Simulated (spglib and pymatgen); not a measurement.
# Y2Au in Pnma

Space group Pnma (No. 62); a = 7.1575 Å, b = 4.9766 Å, c = 8.9118 Å, α = β = γ = 90.00°

| atom | site | symmetry | x | y | z |
|---|---|---|---|---|---|
| Y | 4c | .m. | 0.1458 | 0.2500 | 0.0835 |
| Y | 4c | .m. | 0.0127 | 0.2500 | 0.6739 |
| Au | 4c | .m. | 0.2429 | 0.2500 | 0.4040 |

### Question
How many optical modes are there at Γ, of which symmetry, and which show in IR and Raman spectra?

### Answer
Point group mmm, 12 atoms in the primitive cell, 36 modes. Γ = 6Ag + 3B1g + 6B2g + 3B3g + 3Au + 6B1u + 3B2u + 6B3u. Acoustic: B1u + B2u + B3u. IR active: 5B1u + 2B2u + 5B3u. Raman active: 6Ag + 3B1g + 6B2g + 3B3g. Silent: 3Au. (Labels as in phonopy's character tables, standard setting.)

Structure: Materials Project mp-979911, relaxed with DFT. By spglib and pymatgen, symprec 0.01 Å.
